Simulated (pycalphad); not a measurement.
An equivalent pycalphad script:

```python
from pycalphad import Database, equilibrium, calculate, variables as v
import numpy as np
db = Database('COST507.tdb')
comps = ['MG', 'AL', 'VA']
phases = ['ALMG_BETA', 'ALMG_EPS', 'ALMG_GAMMA', 'FCC_A1', 'HCP_A3', 'LIQUID']
eq = equilibrium(db, comps, phases, {v.X('AL'): 0.0097, v.T: np.arange(1050, 349, -25), v.P: 101325, v.N: 1}, output=['HM', 'SM'])
```

CALPHAD calculation (pycalphad, COST 507 light-alloy database (1999)), 1 atm. These are 1990s assessments: newer ones move some temperatures and phases. Phase fractions are per mole of atoms. Kinetics are ignored, which matters at the lower temperatures.

Results at three of the temperatures:

```
T = 675.00 K, P = 101325 Pa, N = 1 mol of atoms
G = -26822 J/mol, H = 10267 J/mol, S = 54.95 J/(mol K)  (SER reference)
chemical potentials (J/mol): Mg -26676, Al -41674
phase             fraction      x(Mg)      x(Al)
HCP_A3              1.0000     0.9903     0.0097
```

```
T = 625.00 K, P = 101325 Pa, N = 1 mol of atoms
G = -24129 J/mol, H = 8831 J/mol, S = 52.74 J/(mol K)  (SER reference)
chemical potentials (J/mol): Mg -24001, Al -37215
phase             fraction      x(Mg)      x(Al)
HCP_A3              1.0000     0.9903     0.0097
```

```
T = 350.00 K, P = 101325 Pa, N = 1 mol of atoms
G = -11603 J/mol, H = 1360 J/mol, S = 37.04 J/(mol K)  (SER reference)
chemical potentials (J/mol): Mg -11561, Al -15877
phase             fraction      x(Mg)      x(Al)
HCP_A3              0.9931     0.9931     0.0069
ALMG_GAMMA          0.0069     0.5860     0.4140
```

Changes of the phase set, refined by bisection:

| T (K) | phases above | phases below |
|---|---|---|
| 917.4 | LIQUID | HCP_A3 + LIQUID |
| 904.4 | HCP_A3 + LIQUID | HCP_A3 |
| 375.2 | HCP_A3 | ALMG_GAMMA + HCP_A3 |

Database names, with the compositions (at.%) that they take in these runs: ALMG_GAMMA: Mg 59 Al 41. HCP_A3 is hcp.
